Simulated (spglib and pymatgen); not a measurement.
Simulated powder pattern, Cu Kα1, λ = 1.54056 Å (kinematic, ideal powder, no thermal factors, no anomalous dispersion; the 14 strongest lines at most, above 1 %, up to 2θ = 90°):

```json
[
 {"2θ (°)": "18.19", "I/Imax (%)": "11"},
 {"2θ (°)": "19.05", "I/Imax (%)": "16"},
 {"2θ (°)": "30.19", "I/Imax (%)": "67"},
 {"2θ (°)": "31.79", "I/Imax (%)": "100"},
 {"2θ (°)": "38.64", "I/Imax (%)": "21"},
 {"2θ (°)": "39.30", "I/Imax (%)": "13"},
 {"2θ (°)": "41.82", "I/Imax (%)": "11"},
 {"2θ (°)": "43.03", "I/Imax (%)": "26"},
 {"2θ (°)": "44.41", "I/Imax (%)": "40"},
 {"2θ (°)": "55.64", "I/Imax (%)": "14"},
 {"2θ (°)": "56.63", "I/Imax (%)": "16"},
 {"2θ (°)": "57.92", "I/Imax (%)": "20"},
 {"2θ (°)": "66.42", "I/Imax (%)": "13"},
 {"2θ (°)": "88.22", "I/Imax (%)": "11"}
]
```

### Question
To which candidate does the pattern belong?
(A) Ba3CoRu2O9, P6₃/mmc (No. 194), a = b = 5.8003 Å, c = 14.3002 Å, α = β = 90.00°, γ = 120.00°
(B) Sr2TmRuO6, P2₁/c (No. 14), a = 5.7960 Å, b = 5.8181 Å, c = 10.0243 Å, α = γ = 90.00°, β = 125.08°
(C) Sr3ZnCoO6, R-3c, hexagonal axes (No. 167), a = b = 9.6225 Å, c = 10.9644 Å, α = β = 90.00°, γ = 120.00°
(D) Sr3CoRuO6, R-3c, hexagonal axes (No. 167), a = b = 9.7436 Å, c = 11.1657 Å, α = β = 90.00°, γ = 120.00°

### Answer
D, Sr3CoRuO6, R-3c, hexagonal axes (No. 167), a = b = 9.7436 Å, c = 11.1657 Å, α = β = 90.00°, γ = 120.00°

Other candidates: Sr3ZnCoO6, DFT-relaxed, Materials Project mp-1191185; Sr2TmRuO6, DFT-relaxed, Materials Project mp-542767; Ba3CoRu2O9, DFT-relaxed, Materials Project mp-19058.

The structure is the DFT-relaxed one (GGA, GGA+U or r2SCAN) of Materials Project entry mp-1191382. Worked out with spglib and pymatgen to 0.01 Å.
